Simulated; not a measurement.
Eight cases of atomisation energy with Al to Br (electronic energies, kJ/mol), geometries: B3LYP-D3(BJ)/def2-TZVP. Functionals by the program in def2-TZVPD; columns hold the difference against the high level (AFQMC by cisd_afqmc): A = CCSD(T)/CBS(cc-pV(Q+d)Z,cc-pV(5+d)Z) + [CCSDT(Q) - CCSD(T)]/cc-pV(D+d)Z + core + X2C; B = CCSD(T)/CBS(cc-pV(Q+d)Z,cc-pV(5+d)Z) + [CCSDT(Q) - CCSD(T)]/cc-pV(Q+d)Z + [CCSDTQ - CCSDT(Q)]/cc-pV(D+d)Z + core + X2C; C = CCSD(T)/CBS(cc-pV(Q+d)Z,cc-pV(5+d)Z) + [CCSDT(Q) - CCSD(T)]/cc-pV(T+d)Z + [CCSDTQ - CCSDT(Q)]/cc-pV(D+d)Z + core + X2C; D = CCSD(T)/CBS(cc-pV(Q+d)Z,cc-pV(5+d)Z) + [CCSDT(Q) - CCSD(T)]/cc-pV(T+d)Z + core + X2C; E = CCSD(T)/CBS(cc-pVQZ,cc-pV5Z) + [CCSDT(Q) - CCSD(T)]/cc-pVQZ + [CCSDTQ - CCSDT(Q)]/cc-pVDZ. The cases were drawn at random from those of this class that have a high level and all functionals, leaving out states under which another spin lies or may lie. Left out are anions, K, Ca, elements past Kr, ionisation of Li, Na and Mg, pi-pi* triplets of linear molecules and other triplets made from a closed-shell parent. Runs that doubt their state, and full CI more than 15 mEh from coupled cluster, are set aside; a case stays where another high level and all functionals remain. AFQMC serves as high level only in triple zeta or larger, with a steady walk, a bar under 0.8 kcal/mol and agreement with other high levels or trials where they ran; where none ran, an unstable determinant or (outside 3d species) a high T1 diagnostic also bars it, so strongly correlated cases are thinned. No case was kept or dropped by the size of a functional's miss. Each difference is the functional minus the high level; affinities count positive where energy is released, gaps as the second state minus the first. UHF or UKS for unpaired electrons; spin-orbit terms are left out. Correlated methods leave the cores frozen (noble-gas shells, and filled d and f shells in the p block). Rows without X2C or -DK are non-relativistic. CBS(X,Y): correlation extrapolated as X^-3, Hartree-Fock from the larger set (Q,5: extrapolated as (X+1)exp(-9√X)). A bracket is a step between two methods taken in the basis named. The functionals are non-relativistic, so their misses hold any scalar relativity. 'core' is core correlation in cc-pwCVTZ (1s frozen past Ne), 'X2C' scalar relativity in cc-pVTZ-DK, both at CCSD(T). For partners of very few electrons the exact lower level stands in for a higher one. Spin-orbit terms, left out, reach several kcal/mol for Br and I, and more for heavier atoms. The UHF reference of AlO ([O]=[Al], doublet) is spin-contaminated (<S^2> up to 0.06 over the pure value in the sets run). The determinant of AlO ([O]=[Al], doublet) is a saddle point of the SCF energy; a lower one exists, which strains HF and MP2.

```
case                                                    level   value
------------------------------------------------------  -----  ------
CH3S (SMILES [CH2]S, doublet)                               D  1559.8
Si2H5 (SMILES [SiH3][SiH2], doublet)                        A  1845.8
AlO (SMILES [O]=[Al], doublet)                              B   514.6
CCl2F2 (dichloro(difluoro)methane, SMILES ClC(F)(F)Cl)      A  1644.8
AlHF2 (SMILES [F][AlH][F])                                  D  1508.1
BClF (SMILES Cl[B]F, doublet)                               D  1043.6
BH3S (SMILES BS)                                            C  1574.3
BH2Br (SMILES BBr)                                          E  1180.2
```

Problem. Predict the difference of PBE, B3LYP, r2SCAN for each case and sum up.

Solution. 
| case | PBE | B3LYP | r2SCAN |
|---|---|---|---|
| CH3S (SMILES [CH2]S, doublet) | 32.5 | -4.8 | 17.5 |
| Si2H5 (SMILES [SiH3][SiH2], doublet) | -36.4 | -10.2 | 10.8 |
| AlO (SMILES [O]=[Al], doublet) | 35.2 | -12.1 | 10.5 |
| CCl2F2 (dichloro(difluoro)methane, SMILES ClC(F)(F)Cl) | 96.0 | -57.0 | 19.7 |
| AlHF2 (SMILES [F][AlH][F]) | -23.5 | -39.8 | -16.6 |
| BClF (SMILES Cl[B]F, doublet) | 55.6 | -8.1 | 40.2 |
| BH3S (SMILES BS) | 11.1 | -2.3 | 13.7 |
| BH2Br (SMILES BBr) | 15.5 | 2.9 | 20.8 |
PBE: mean +23.3, mean absolute 38.2, median absolute 33.8, largest +96.0; B3LYP: mean -16.4, mean absolute 17.1, median absolute 9.1, largest -57.0; r2SCAN: mean +14.6, mean absolute 18.7, median absolute 17.0, largest +40.2 kJ/mol. PBE lies above in 6 and below in 2 of the eight.
